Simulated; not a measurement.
**Li on Re(0001): change of the work function**

Wanted: Δφ(θ) for Li/Re(0001), starting from the hcp site.

Calculated with an electronic-structure code; plane-wave DFT, PBE, built-in PAW, in the first sound run; inputs show where later runs differ.

Report form: the programs' logs are mostly left out.

## 1. Starting point

The cell holds 4 atoms: 4 Re. Its edges and angles: a = 2.760 Å, b = 2.760 Å, c = 24.686 Å, α = 90.0°, β = 90.0°, γ = 60.0°. Vacuum lies along c.

## 2. The clean slab

The bare slab comes first, as the zero from which every change is counted. The two lowest layers are held at bulk places and the upper ones relax. The dipole correction removes the false field that a one-sided slab makes across the periodic vacuum, so each face gets a flat vacuum level of its own.

Input file input.yaml:

```yaml
crystal:
  lattice:
    - [2.76, 0.0, 0.0]
    - [1.38, 2.3902301144, 0.0]
    - [0.0, 0.0, 24.6861]
  atoms:
    - { symbol: Re, position: [0.6666666667, 0.6666666667, 0.3645776368] }
    - { symbol: Re, position: [0.0, 0.0, 0.4548592123] }
    - { symbol: Re, position: [0.6666666667, 0.6666666667, 0.5451407877] }
    - { symbol: Re, position: [0.0, 0.0, 0.6354223632] }
kpoints:
  mp_grid: { grid: [12, 12, 1] }
hamiltonian:
  xc: pbe
scf:
  occupations: { method: fermi_dirac, width: 0.1 }
  convergence: { dr2_threshold: 1.0e-08 }
efield:
  axis: 3
  dipole_correction: true
  ramp_position: 0.97
  ramp_width: 0.06
relax:
  f_tol: 0.02
  max_steps: 60
  constraints: [{ sites: [0, 1] }]
output:
  write_potential: true
  write_density: true
  volumetric_format: npy
```

Launch:

```sh
> dft run input.yaml --threads 4 --pin off --max-ram 6144MiB --backend cpu --events-out ev --progress --plain --runs-dir out
```

Wall time 12 s (4 threads of Arm Neoverse V1, shared host); peak memory 0.46 GiB.

The steps of the relaxation:

```csv
step,energy less that of the first step (eV),largest force component (eV/Å)
1,0.0000,1.5464
2,0.1034,2.7383
3,-0.0852,0.1071
4,-0.0866,0.0195
```

Relaxation step 2 was tried and not accepted.

Forces are held to the 6 operations that the run works with; a distortion that breaks them can't arise in this run.

The atoms that moved most (Å):

```csv
atom,dx,dy,dz,length
Re3,0.000,0.000,0.095,0.095
Re4,0.000,0.000,-0.019,0.019
```

The relaxed structure:

```cif
data_structure
_symmetry_space_group_name_H-M 'P 1'
_symmetry_Int_Tables_number 1
_cell_length_a 2.7600
_cell_length_b 2.7600
_cell_length_c 24.6861
_cell_angle_alpha 90.000
_cell_angle_beta 90.000
_cell_angle_gamma 60.000
_cell_volume 162.86
loop_
_atom_site_label
_atom_site_type_symbol
_atom_site_fract_x
_atom_site_fract_y
_atom_site_fract_z
_atom_site_occupancy
Re1 Re 0.66667 0.66667 0.36458 1
Re2 Re 0.00000 0.00000 0.45486 1
Re3 Re 0.66667 0.66667 0.54901 1
Re4 Re 0.00000 0.00000 0.63465 1
```

This step gave:

```yaml
energy_at_zero_smearing: -43470.0945 eV
work_function_upper_face: 4.977 eV
work_function_lower_face: 5.129 eV
dipole_along_the_normal: 0.005545 e·Å
step_between_the_vacuum_levels: -0.1521 eV
```

Running mean over 2.2287 Å of the planar mean; the ramp of the sawtooth is left out. Electron's electrostatic potential energy less the Fermi level against z:

```csv
z (Å),electron's electrostatic potential energy less the Fermi level (eV)
4,5.13
5,5.12
6,5.01
7,3.65
8,-6.10
9,-13.0
10,-13.3
11,-13.4
12,-12.5
13,-12.8
14,-14.1
15,-14.3
16,-12.2
17,-1.90
18,4.35
19,4.93
20,4.97
21,4.98
```

The relaxation took 4 steps and lowered the energy by 0.087 eV; the largest force on the free atoms ends at 0.019 eV/Å.

The work function of the upper face is 4.98 eV.

## 3. The covered slab, k-mesh 6×6×1, coverage 0.25 ML

System of this step: Li/Re(0001). The cell holds 17 atoms: 16 Re and 1 Li. Its edges and angles: a = 5.520 Å, b = 5.520 Å, c = 27.125 Å, α = 90.0°, β = 90.0°, γ = 60.0°. Vacuum lies along c.

The clean slab as it ended is repeated in the plane and the adsorbate is set on one face; the cell's size fixes the coverage, and the k-mesh shrinks with it to keep the sampling density about even. Adsorbate and upper layers relax, since the dipole depends on the height.

Input file input.yaml:

```yaml
crystal:
  lattice:
    - [5.5199999999, 0.0, 0.0]
    - [2.76, 4.7804602288, 0.0]
    - [0.0, 0.0, 27.1252563103]
  atoms:
    - { symbol: Re, position: [0.3333333333, 0.3333333333, 0.3317940998] }
    - { symbol: Re, position: [0.0, 0.0, 0.4139573788] }
    - { symbol: Re, position: [0.3333333333, 0.3333333333, 0.4996401254] }
    - { symbol: Re, position: [0.0, 0.0, 0.5775816992] }
    - { symbol: Re, position: [0.3333333333, 0.8333333333, 0.3317940998] }
    - { symbol: Re, position: [0.0, 0.5, 0.4139573788] }
    - { symbol: Re, position: [0.3333333333, 0.8333333333, 0.4996401254] }
    - { symbol: Re, position: [0.0, 0.5, 0.5775816992] }
    - { symbol: Re, position: [0.8333333333, 0.3333333333, 0.3317940998] }
    - { symbol: Re, position: [0.5, 0.0, 0.4139573788] }
    - { symbol: Re, position: [0.8333333333, 0.3333333333, 0.4996401254] }
    - { symbol: Re, position: [0.5, 0.0, 0.5775816992] }
    - { symbol: Re, position: [0.8333333333, 0.8333333333, 0.3317940998] }
    - { symbol: Re, position: [0.5, 0.5, 0.4139573788] }
    - { symbol: Re, position: [0.8333333333, 0.8333333333, 0.4996401254] }
    - { symbol: Re, position: [0.5, 0.5, 0.5775816992] }
    - { symbol: Li, position: [0.3333333333, 0.3333333333, 0.6682059002] }
kpoints:
  mp_grid: { grid: [6, 6, 1] }
hamiltonian:
  xc: pbe
scf:
  occupations: { method: fermi_dirac, width: 0.1 }
  convergence: { dr2_threshold: 1.0e-08 }
efield:
  axis: 3
  dipole_correction: true
  ramp_position: 0.97
  ramp_width: 0.06
relax:
  f_tol: 0.02
  max_steps: 60
  constraints: [{ sites: [0, 1, 4, 5, 8, 9, 12, 13] }]
output:
  bader: true
  dos: { projected: true, e_range: [-8, 4] }
  write_potential: true
  write_density: true
  volumetric_format: npy
  elf: true
```

The job ended after 2.3 min (4 threads; peak memory 2.5 GiB).

The steps of the relaxation:

```csv
step,energy less that of the first step (eV),largest force component (eV/Å)
1,0.0000,0.5074
2,-0.0535,0.1812
3,-0.0620,0.0336
4,-0.0626,0.0070
```

The run keeps the 6 symmetry operations that it works with, so distortions that break them were not tested.

The atoms that moved most (Å):

```csv
atom,dx,dy,dz,length
Li17,0.000,0.000,-0.184,0.184
Re4,0.000,0.000,0.041,0.041
Re16,0.014,0.008,0.000,0.016
Re12,0.000,-0.016,0.000,0.016
Re8,-0.014,0.008,0.000,0.016
Re3,0.000,0.000,0.006,0.006
```

Final coordinates:

```xyz
17
Lattice="5.5200 0.0000 0.0000 2.7600 4.7805 0.0000 0.0000 0.0000 27.1253" Properties=species:S:1:pos:R:3
Re    2.7600    1.5935    9.0000
Re    0.0000    0.0000   11.2287
Re    2.7600    1.5935   13.5591
Re    0.0000    0.0000   15.7076
Re    4.1400    3.9837    9.0000
Re    1.3800    2.3902   11.2287
Re    4.1368    3.9855   13.5543
Re    1.3661    2.3982   15.6666
Re    5.5200    1.5935    9.0000
Re    2.7600    0.0000   11.2287
Re    5.5200    1.5898   13.5543
Re    2.7600   -0.0160   15.6666
Re    6.9000    3.9837    9.0000
Re    4.1400    2.3902   11.2287
Re    6.9032    3.9855   13.5543
Re    4.1539    2.3982   15.6666
Li    2.7600    1.5935   17.9417
```

This step gave:

| Property | Result |
| --- | --- |
| energy at zero smearing | -174085.8139 eV |
| work function, upper face | 2.192 eV |
| work function, lower face | 5.087 eV |
| dipole along the normal | 0.4222 e·Å |
| step between the vacuum levels | -2.895 eV |

Running mean over 2.2287 Å of the planar mean; the ramp of the sawtooth is left out. The electron's electrostatic potential energy less the Fermi level by z:

z (Å), electron's electrostatic potential energy less the Fermi level (eV) and a bar from the least value:
```
      3.5        5.1 ##############################
      4.0        5.1 ##############################
      4.5        5.1 ##############################
      5.0        5.1 ##############################
      5.5        5.1 ##############################
      6.0        5.0 ##############################
      6.5        4.7 #############################
      7.0        3.6 ############################
      7.5        0.0 ######################
      8.0       -6.1 #############
      8.5      -11.3 #####
      9.0      -13.0 ##
      9.5      -13.2 ##
     10.0      -13.3 ##
     10.5      -13.4 ##
     11.0      -13.4 ##
     11.5      -13.2 ##
     12.0      -12.5 ###
     12.5      -12.3 ####
     13.0      -12.8 ###
     13.5      -13.4 ##
     14.0      -14.0 #
     14.5      -14.6 
     15.0      -14.3 
     15.5      -13.5 ##
     16.0      -12.4 ###
     16.5       -8.8 #########
     17.0       -3.3 #################
     17.5        0.6 #######################
     18.0        1.6 #########################
     18.5        1.6 #########################
     19.0        1.7 #########################
     19.5        2.0 #########################
     20.0        2.1 #########################
     20.5        2.2 ##########################
     21.0        2.2 ##########################
     21.5        2.2 ##########################
     22.0        2.2 ##########################
     22.5        2.2 ##########################
     23.0        2.2 ##########################
     23.5        2.2 ##########################
     24.0        2.2 ##########################
```

The density of states has structure finer than the step of the table below, so its rows give means over 0.5 eV, whole bins alone (the curve runs from -8 to 1.98 eV). Peaks (eV: height): -4.03: 43.5, -2.41: 39.9, -1.53: 38.0, -1.29: 39.4, -1.14: 39.5, -0.27: 54.4, 0.84: 46.6.

Density of states against energy, zero at the Fermi level; means over each step:

```csv
energy (eV),density of states (states/eV a cell)
-7.5,2.10
-7.0,2.05
-6.5,4.04
-6.0,9.15
-5.5,12.8
-5.0,17.5
-4.5,11.9
-4.0,17.0
-3.5,13.8
-3.0,12.9
-2.5,18.2
-2.0,18.9
-1.5,26.9
-1.0,24.6
-0.5,23.7
0.0,11.8
0.5,11.4
1.0,16.3
1.5,15.3
```

Projected DOS per atom over height of the atomic layer and energy from the Fermi level. Layers: Re4 Re4 Re4 Re4 Li from below.

Ten even steps from '0' (0.00 states/eV) to '9' (2.12 states/eV), each cell a mean:
```
54353
42232
53340
22220
44330
65550
75570
95790
63360
76560
22230
45440
45440
44440
34330
45540
24530
13420
11110
00000
00000
00000
```
Columns: height of the atomic layer (Å) from 9 to 17.9; rows upwards: energy from the Fermi level (eV) from -7.96 to 1.95.

ELF in the ca plane at fractional y = 0.333, with atoms of Re and Li within 0.2 Å of it. It is the smooth field of the valence electrons, not physical close to the nuclei.

Ten even steps from '0' (0.00 × 1e-1) to '9' (9.86 × 1e-1), each cell a mean:
```
66434322333356533322333332211000000000000000
56634333442565643333444432211000000000000000
45634433442564652334455432210000000000000000
66534323342466633333344332211000000000000000
44333223233234333323223333221000000000000000
33332244223333333234322333221100000000000000
33332244223333333234323331101000000000000000
44333233233234323323234300000000000000000000
67534323342467643333345126600000000000000000
45634433442564652334455169930000000000000000
66634333442566643333455149820000000000000000
65434322333356533322334202100000000000000000
33233233223233233233323310000000000000000000
33332244223333333234322332211100000000000000
32233233223223233233322333221100000000000000
```
Columns run along c (16.0 Å, from fractional 0.33 to 0.92 of the cell), rows up along a (5.5 Å). Atoms in or near the plane, at fractional coordinates: Re at (0.33, 0.33), Re at (0.50, 0.33), Re at (0.33, 0.83), Re at (0.50, 0.83), Li at (0.66, 0.33).

Valence density in the ca plane at fractional y = 0.333, with atoms of Re and Li within 0.2 Å of it. It is the smooth field of the valence electrons, not physical close to the nuclei.

Ten steps, logarithmic in the rise over the least value, from '0' (0.0 e/Å³) to '9' (6.8 e/Å³), each cell a mean:
```
88644444434578754444432100000000000000000000
99854344334799974444332100000000000000000000
99864333334799974443332100000000000000000000
99754444434689864444432100000000000000000000
66544455433467644455432110000000000000000000
44434566543344444566542110000000000000000000
44434566543344444566542110000000000000000000
66544455443467644455432211000000000000000000
99754444434689864444332257510000000000000000
99864333334799974433332379820000000000000000
99854344334799974444332268710000000000000000
88644444434578754444432224200000000000000000
55444566543455544456542210000000000000000000
44334566543344444566642110000000000000000000
55444566543455544466542110000000000000000000
```
Columns run along c (16.0 Å, from fractional 0.33 to 0.92 of the cell), rows up along a (5.5 Å). Atoms in or near the plane, at fractional coordinates: Re at (0.33, 0.33), Re at (0.50, 0.33), Re at (0.33, 0.83), Re at (0.50, 0.83), Li at (0.66, 0.33).

Electrostatic potential energy in the ca plane at fractional y = 0.333, with atoms of Re and Li within 0.2 Å of it. With pseudopotentials it is smooth inside the atoms' cores, unlike the true potential.

Ten even steps from '0' (-59 eV) to '9' (9 eV), each cell a mean:
```
22589888898632368888899999999999999999999999
00269999998300048999999999999999999999999999
00169999998300038999999999999999999999999999
00379988998510158988999999999999999999999999
55789877899855689877899999999999999999999999
88998755789988899755689999999999999999999999
88998755789988899755689999999999999999999999
45789877899854689877899998899999999999999999
00379988998510158998999976689999999999999999
00169999998300038999999853579999999999999999
00279999998300048999999864589999999999999999
22589888898632378888899987889999999999999999
77898766789877789866789999999999999999999999
88998744689998999754689999999999999999999999
77898766789877789865789999999999999999999999
```
Columns run along c (16.0 Å, from fractional 0.33 to 0.92 of the cell; values clipped at the 3rd and 97th percentile), rows up along a (5.5 Å). Atoms in or near the plane, at fractional coordinates: Re at (0.33, 0.33), Re at (0.50, 0.33), Re at (0.33, 0.83), Re at (0.50, 0.83), Li at (0.66, 0.33).

The relaxation took 4 steps and lowered the energy by 0.063 eV; the largest force on the free atoms ends at 0.0070 eV/Å.

By hand: a sheet of dipoles makes a step −p/(ε₀A) in the electron's potential. With e/ε₀ = 180.95 V·Å, p = 0.4222 e·Å and A = 26.39 Å², that is −180.95 × (0.4222) / 26.39 = -2.895 eV, and the two vacuum levels of the run differ by -2.895 eV.

The covered face has 2.19 eV, -2.79 eV against the clean one; the bare back face has moved by -0.04 eV, a measure of how thin the slab is.

## 4. Adsorbate added, k-mesh 6×6×1, coverage 0.5 ML

System of this step: Li/Re(0001). The cell holds 18 atoms: 16 Re and 2 Li. Cell: a = 5.520 Å, b = 5.520 Å, c = 27.125 Å, α = 90.0°, β = 90.0°, γ = 60.0°. Vacuum lies along c.

Another coverage, to see how the dipoles act on each other as their distance changes.

input.yaml: that of step 3 with these lines changed.

```diff
@@ -23,2 +23,3 @@
     - { symbol: Li, position: [0.3333333333, 0.3333333333, 0.6682059002] }
+    - { symbol: Li, position: [0.8333333333, 0.3333333333, 0.6682059002] }
 kpoints:
@@ -45,2 +46 @@
   volumetric_format: npy
-  elf: true
```

Elapsed: 6.2 min, on 4 threads; peak memory 2.9 GiB.

Relaxation path:

```csv
step,energy less that of the first step (eV),largest force component (eV/Å)
1,0.0000,0.4543
2,-0.0937,0.3734
3,-0.1159,0.0827
4,-0.1200,0.0406
5,-0.1226,0.0856
6,-0.1239,0.0145
7,-0.1242,0.0064
```

The run keeps the 4 symmetry operations that it works with, so distortions that break them were not tested.

The atoms that moved most (Å):

```csv
atom,dx,dy,dz,length
Li18,0.000,0.289,-0.205,0.355
Li17,0.000,0.289,-0.205,0.355
Re4,0.000,-0.011,0.040,0.042
Re12,0.000,-0.011,0.040,0.042
Re8,0.000,0.008,-0.015,0.017
Re16,0.000,0.008,-0.015,0.017
Re7,0.000,0.008,0.001,0.008
Re15,0.000,0.008,0.001,0.008
```

Final coordinates:

```xyz
18
Lattice="5.5200 0.0000 0.0000 2.7600 4.7805 0.0000 0.0000 0.0000 27.1253" Properties=species:S:1:pos:R:3
Re    2.7600    1.5935    9.0000
Re    0.0000    0.0000   11.2287
Re    2.7600    1.5926   13.5551
Re    0.0000   -0.0107   15.7072
Re    4.1400    3.9837    9.0000
Re    1.3800    2.3902   11.2287
Re    4.1400    3.9915   13.5542
Re    1.3800    2.3987   15.6523
Re    5.5200    1.5935    9.0000
Re    2.7600    0.0000   11.2287
Re    5.5200    1.5926   13.5551
Re    2.7600   -0.0107   15.7072
Re    6.9000    3.9837    9.0000
Re    4.1400    2.3902   11.2287
Re    6.9000    3.9915   13.5542
Re    4.1400    2.3987   15.6523
Li    2.7600    1.8827   17.9201
Li    5.5200    1.8827   17.9201
```

Numbers from this step:

- energy at zero smearing: -174290.6473 eV
- work function, upper face: 2.380 eV
- work function, lower face: 5.077 eV
- dipole along the normal: 0.3933 e·Å
- step between the vacuum levels: -2.697 eV

The density of states has structure finer than the step of the table below, so its rows give means over 0.5 eV, whole bins alone (the curve runs from -8 to 1.98 eV). Peaks (eV: height): -5.68: 37.1, -4.93: 31.9, -3.76: 35.8, -2.50: 33.4, -2.26: 43.5, -1.35: 38.4, -0.30: 66.6.

The density of states by energy, zero at the Fermi level; means over each step:

```csv
energy (eV),density of states (states/eV a cell)
-7.5,2.07
-7.0,2.04
-6.5,5.61
-6.0,9.46
-5.5,14.1
-5.0,18.4
-4.5,11.9
-4.0,16.5
-3.5,15.2
-3.0,12.3
-2.5,18.9
-2.0,19.5
-1.5,26.0
-1.0,24.2
-0.5,23.4
0.0,12.0
0.5,13.9
1.0,15.6
1.5,14.6
```

Projected DOS per atom over height of the atomic layer and energy from the Fermi level. Layers: Re4 Re4 Re4 Re4 Li2 from below.

Ten even steps from '0' (0.01 states/eV) to '9' (2.12 states/eV), each cell a mean:
```
54351
42231
53341
22232
43331
76550
75570
95790
54460
76460
23230
45440
45440
44440
34330
45540
24530
13420
11110
00000
00000
00000
```
Columns: height of the atomic layer (Å) from 9 to 17.9; rows upwards: energy from the Fermi level (eV) from -7.96 to 1.95.

The relaxation took 7 steps and lowered the energy by 0.12 eV; the largest force on the free atoms ends at 0.0064 eV/Å.

The covered face has 2.38 eV, -2.60 eV against the clean one; the bare back face has moved by -0.05 eV, a measure of how thin the slab is.

## 5. Adsorbate added, k-mesh 12×12×1, coverage 1 ML

System of this step: Li/Re(0001). The cell holds 5 atoms: 4 Re and 1 Li. Its edges and angles: a = 2.760 Å, b = 2.760 Å, c = 27.125 Å, α = 90.0°, β = 90.0°, γ = 60.0°. Vacuum lies along c.

input.yaml, the sections that differ from step 4:

```yaml
crystal:
  lattice:
    - [2.76, 0.0, 0.0]
    - [1.38, 2.3902301144, 0.0]
    - [0.0, 0.0, 27.1252563103]
  atoms:
    - { symbol: Re, position: [0.6666666667, 0.6666666667, 0.3317940998] }
    - { symbol: Re, position: [0.0, 0.0, 0.4139573788] }
    - { symbol: Re, position: [0.6666666667, 0.6666666667, 0.4996401254] }
    - { symbol: Re, position: [0.0, 0.0, 0.5775816992] }
    - { symbol: Li, position: [0.6666666667, 0.6666666667, 0.6682059002] }
kpoints:
  mp_grid: { grid: [12, 12, 1] }
relax:
  f_tol: 0.02
  max_steps: 60
  constraints: [{ sites: [0, 1] }]
output:
  bader: true
  write_potential: true
  write_density: true
  volumetric_format: npy
# hamiltonian, scf, efield: as in step 4
```

It took 24 s on 4 threads; peak memory 0.49 GiB.

Relaxation path:

```csv
step,energy less that of the first step (eV),largest force component (eV/Å)
1,0.0000,0.4933
2,0.0077,0.7338
3,-0.0223,0.0506
4,-0.0230,0.0758
5,-0.0233,0.0095
```

Relaxation step 2 was tried and not accepted.

Forces are held to the 6 operations that the run works with; a distortion that breaks them can't arise in this run.

The atoms that moved most (Å):

```csv
atom,dx,dy,dz,length
Li5,0.000,0.000,-0.129,0.129
Re4,0.000,0.000,0.015,0.015
```

Final coordinates:

```xyz
5
Lattice="2.7600 0.0000 0.0000 1.3800 2.3902 0.0000 0.0000 0.0000 27.1253" Properties=species:S:1:pos:R:3
Re    2.7600    1.5935    9.0000
Re    0.0000    0.0000   11.2287
Re    2.7600    1.5935   13.5486
Re    0.0000    0.0000   15.6824
Li    2.7600    1.5935   17.9958
```

Running mean over 2.2287 Å of the planar mean; the ramp of the sawtooth is left out. Table of electron's electrostatic potential energy less the Fermi level by z:

```csv
z (Å),electron's electrostatic potential energy less the Fermi level (eV)
3.5,5.08
4.0,5.08
4.5,5.08
5.0,5.07
5.5,5.05
6.0,4.96
6.5,4.66
7.0,3.58
7.5,0.0398
8.0,-6.12
8.5,-11.3
9.0,-13.0
9.5,-13.2
10.0,-13.3
10.5,-13.4
11.0,-13.4
11.5,-13.2
12.0,-12.6
12.5,-12.4
13.0,-12.8
13.5,-13.4
14.0,-14.0
14.5,-14.4
15.0,-14.2
15.5,-13.5
16.0,-12.5
16.5,-9.55
17.0,-5.49
17.5,-2.70
18.0,-2.00
18.5,-1.65
19.0,-0.213
19.5,1.80
20.0,2.94
20.5,3.45
21.0,3.67
21.5,3.76
22.0,3.79
22.5,3.80
23.0,3.81
23.5,3.81
24.0,3.81
```

The relaxation took 5 steps and lowered the energy by 0.023 eV; the largest force on the free atoms ends at 0.0095 eV/Å.

The covered face has 3.81 eV, -1.17 eV against the clean one; the bare back face has moved by -0.05 eV, a measure of how thin the slab is.

## 6. Work function against coverage

This step: plane-wave DFT, PBE, built-in PAW; work function against coverage.

The runs are now put side by side.

This step gave:

```
work function of the clean face     : 4.977 eV
largest change of the work function : -2.785 eV
```

Table of work function of the covered face by coverage:

```csv
coverage (adsorbates/nm²),work function of the covered face (eV)
0.00,4.98
3.79,2.19
7.58,2.38
15.16,3.81
```

The dipole per adsorbate comes from the change of the cell's dipole. Coverage, by row:

```csv
coverage (1/nm²),coverage (ML),work function (eV),change (eV),"dipole per adsorbate, positive end outwards (debye)",mean height of the added atoms over the highest substrate atom (Å)
3.79,0.25,2.192,-2.785,1.922,2.234
7.579,0.5,2.38,-2.597,0.891,2.213
15.16,1,3.809,-1.168,0.196,2.313
```

(Part 1 of 2 ends here.)

[Logs are printed without paths, hosts, clocks, repeated set-up lines and the standing remarks that a program may print on its own settings, such as how far it seeks lower states.]

[Hosts, paths, dates, database ids (printed as entryN), source tags and the programs' standing remarks are cut or masked in the printed files.]

[Maps of the electrostatic potential energy from the program leave out the sawtooth potential of an applied field or a dipole correction, so their vacuum need not be flat; planar profiles and work functions include it.]

[The density of states shown here was stored with 400 of the rows of the run's finer table, so its peaks can read low, often by over a quarter, or be missed, and its means over a window can be off by a tenth or more.]
